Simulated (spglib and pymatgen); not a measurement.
**Ba$_{3}$NaIrO$_{6}$: a form to analyse**

```yaml
crystal:
  lattice:
    - [5.12697, 2.96005, 4.02410]
    - [-5.12697, 2.96005, 4.02410]
    - [0.00000, -5.92011, 4.02410]
  atoms:
    - { symbol: Na, position: [0.25000, 0.25000, 0.25000] }
    - { symbol: Na, position: [0.75000, 0.75000, 0.75000] }
    - { symbol: Ba, position: [0.39381, 0.10618, 0.75000] }
    - { symbol: Ba, position: [0.60618, 0.89382, 0.25000] }
    - { symbol: Ba, position: [0.75000, 0.39381, 0.10618] }
    - { symbol: Ba, position: [0.25000, 0.60618, 0.89381] }
    - { symbol: Ba, position: [0.10618, 0.75000, 0.39382] }
    - { symbol: Ba, position: [0.89381, 0.25000, 0.60618] }
    - { symbol: Ir, position: [0.00000, 0.00000, 0.00000] }
    - { symbol: Ir, position: [0.50000, 0.50000, 0.50000] }
    - { symbol: O, position: [0.76639, 0.58179, 0.44876] }
    - { symbol: O, position: [0.23361, 0.41821, 0.55124] }
    - { symbol: O, position: [0.44876, 0.76639, 0.58179] }
    - { symbol: O, position: [0.55124, 0.23361, 0.41821] }
    - { symbol: O, position: [0.58179, 0.44876, 0.76639] }
    - { symbol: O, position: [0.41821, 0.55124, 0.23361] }
    - { symbol: O, position: [0.05124, 0.91821, 0.73361] }
    - { symbol: O, position: [0.94876, 0.08179, 0.26639] }
    - { symbol: O, position: [0.91821, 0.73361, 0.05124] }
    - { symbol: O, position: [0.08179, 0.26639, 0.94876] }
    - { symbol: O, position: [0.73361, 0.05124, 0.91821] }
    - { symbol: O, position: [0.26639, 0.94876, 0.08179] }
```

### Question
Convert this structure to an XYZ file.

### Answer

```xyz
22
Lattice="5.1270 2.9601 4.0241 -5.1270 2.9601 4.0241 0.0000 -5.9201 4.0241" Properties=species:S:1:pos:R:3 pbc="T T T"
Na     0.0000     0.0000     3.0181
Na     0.0000     0.0000     9.0542
Ba     1.4747    -2.9601     5.0301
Ba    -1.4747     2.9601     7.0422
Ba     1.8261     2.7571     5.0301
Ba    -1.8261    -2.7571     7.0422
Ba    -3.3008     0.2029     5.0301
Ba     3.3008    -0.2029     7.0422
Ir     5.1270     2.9601     4.0241
Ir     0.0000     0.0000     6.0362
O      0.9464     1.3340     7.2311
O     -0.9464    -1.3340     4.8412
O     -1.6285     0.1527     7.2311
O      1.6285    -0.1527     4.8412
O      0.6820    -1.4866     7.2311
O     -0.6820     1.4866     4.8412
O     -4.4449    -1.4734     6.8533
O      4.4449     1.4734     5.2190
O      0.9464     4.5861     6.8533
O     -0.9464    -4.5861     5.2190
O      3.4985    -3.1127     6.8533
O     -3.4985     3.1127     5.2190
```

Structure: Materials Project mp-9746, relaxed with DFT. By spglib and pymatgen, symprec 0.01 Å.
